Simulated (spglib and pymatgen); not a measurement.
**Ni₆Mo₂P₃ structure problem**

```cif
data_Mo4Ni12P6
_chemical_formula_sum 'Ni12 Mo4 P6'
_space_group_name_H-M_alt 'Pmmn :1'
_space_group_IT_number 59
_space_group_name_Hall 'P 2 2ab -1ab'
_cell_length_a 3.52751
_cell_length_b 12.84886
_cell_length_c 5.67483
_cell_angle_alpha 90.000
_cell_angle_beta 90.000
_cell_angle_gamma 90.000
loop_
_space_group_symop_operation_xyz
  'x, y, z'
  '-x, -y, z'
  'x+1/2, -y+1/2, -z'
  '-x+1/2, y+1/2, -z'
  '-x+1/2, -y+1/2, -z'
  'x+1/2, y+1/2, -z'
  '-x, y, z'
  'x, -y, z'
loop_
_atom_site_label
_atom_site_type_symbol
_atom_site_symmetry_multiplicity
_atom_site_Wyckoff_symbol
_atom_site_fract_x
_atom_site_fract_y
_atom_site_fract_z
_atom_site_occupancy
Ni1 Ni 4 e 0.00000 0.40141 0.45187 1
Ni2 Ni 2 b 0.00000 0.50000 0.06285 1
Ni3 Ni 4 e 0.00000 0.21001 0.36227 1
Ni4 Ni 2 a 0.00000 0.00000 0.26863 1
Mo1 Mo 4 e 0.50000 0.33236 0.11617 1
P1 P 4 e 0.50000 0.13799 0.17550 1
P2 P 2 a 0.00000 0.00000 0.67207 1
```

Question: List the strongest reflections for Ag Kα radiation (λ = 0.560885 Å).

Answer: Simulated powder pattern, Ag Kα, λ = 0.560885 Å (kinematic, ideal powder, no thermal factors, no anomalous dispersion; the 30 strongest lines at most, above 1 %, up to 2θ = 30°):

```csv
2θ (°),d (Å),I/Imax (%),hkl
11.82,2.723,31,(130)
13.12,2.455,58,(131)
13.62,2.365,27,(032)
14.57,2.211,100,(102)
14.71,2.191,51,(141)
14.79,2.179,43,(112)
15.05,2.141,21,(060)
15.42,2.091,71,(122)
15.52,2.077,93,(150)
16.09,2.004,47,(061)
16.41,1.965,17,(132)
16.53,1.951,37,(151)
16.93,1.905,54,(052)
17.24,1.871,30,(013)
17.72,1.821,26,(142)
18.30,1.764,78,(200)
18.53,1.742,11,(161)
19.81,1.630,26,(043)
22.88,1.414,12,(232)
23.36,1.385,12,(024)
23.77,1.361,11,(260)
24.46,1.324,26,(261)
24.62,1.315,16,(163)
25.03,1.294,31,(252)
25.24,1.284,18,(213)
25.76,1.258,24,(134)
27.05,1.199,11,(192)
27.10,1.197,19,(243)
27.48,1.181,14,(1 10 1)
29.98,1.084,12,(193)
```

The structure is the DFT-relaxed one (GGA, GGA+U or r2SCAN) of Materials Project entry mp-630883. By spglib and pymatgen, symprec 0.01 Å.
